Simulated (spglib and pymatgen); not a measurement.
Space group P2/c (No. 13); a = 5.073 Å, b = 6.027 Å, c = 11.146 Å, α = γ = 90.00°, β = 114.66°

```csv
atom,site,symmetry,x,y,z
Li,2f,2,0.5000,0.2727,0.2500
Yb,2e,2,0.0000,0.6605,0.2500
W,4g,1,0.2436,0.1711,0.4887
O,4g,1,0.2201,0.6316,0.1079
O,4g,1,0.2717,0.3516,0.3643
O,4g,1,0.1641,0.0905,0.1069
O,4g,1,0.3395,0.1145,0.9054
```

Question: With the formal charges Li +1, Yb +3, W +6, O -2, give the electrostatic site potentials and the Ewald energy per formula unit.

Answer: Ewald energy -614.68 eV per LiYb(WO4)2 (-59308 kJ/mol). Potentials: Li (2f) -19.65 V, Yb (2e) -31.84 V, W (4g) -58.23 V, O (4g at 0.220, 0.632, 0.108) 23.98 V, O (4g at 0.272, 0.352, 0.364) 24.04 V, O (4g at 0.164, 0.090, 0.107) 26.68 V, O (4g at 0.340, 0.114, 0.905) 29.15 V (zero of potential: the cell average). This is the point-charge term alone, without repulsion, polarisation or covalency.

Structure: Materials Project mp-1180482, relaxed with DFT. By spglib and pymatgen, symprec 0.01 Å.
